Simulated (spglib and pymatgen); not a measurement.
Total pair distribution g(r) of the ideal crystal, all pairs weighted alike, broadened by a Gaussian of σ = 0.08 Å:

```
r (Å)  g(r)
-----  ----
1.5    0.00
1.6    0.01
1.7    0.21
1.8    1.32
1.9    2.32
2.0    2.92
2.1    2.25
2.2    0.50
2.3    0.03
2.4    0.00
2.5    0.01
2.6    0.37
2.7    2.25
2.8    3.70
2.9    2.40
3.0    0.69
3.1    0.06
3.2    0.00
3.3    0.00
3.4    0.00
3.5    0.00
3.6    0.10
3.7    0.47
3.8    0.80
3.9    0.91
4.0    0.92
4.1    0.84
4.2    0.95
4.3    1.87
4.4    2.13
4.5    1.73
4.6    1.43
4.7    1.36
4.8    1.86
4.9    1.65
5.0    0.98
5.1    0.55
5.2    0.13
5.3    0.04
5.4    0.37
5.5    0.93
5.6    1.29
5.7    1.85
5.8    1.32
5.9    1.48
6.0    1.98
```

Which structure gives this pair distribution?
A) Na(WO3)2, Fm-3m (No. 225), a = b = c = 7.6821 Å, α = β = γ = 90.00°
B) MoWO6, Cm (No. 8), a = 9.4512 Å, b = 5.4901 Å, c = 5.5339 Å, α = γ = 90.00°, β = 125.56°
C) WO2F, C2/c (No. 15), a = 9.9523 Å, b = 5.5059 Å, c = 5.5023 Å, α = γ = 90.00°, β = 123.51°
D) CeOF, R-3m, hexagonal axes (No. 166), a = b = 3.9773 Å, c = 20.1661 Å, α = β = 90.00°, γ = 120.00°

C, WO2F, C2/c (No. 15), a = 9.9523 Å, b = 5.5059 Å, c = 5.5023 Å, α = γ = 90.00°, β = 123.51°

Other candidates: CeOF, DFT-relaxed, Materials Project mp-755007; Na(WO3)2, DFT-relaxed, Materials Project mp-37307; MoWO6, DFT-relaxed, Materials Project mp-1397292.

Coordinates from mp-2675517 of the Materials Project (computed, not measured). Worked out with spglib and pymatgen to 0.01 Å.
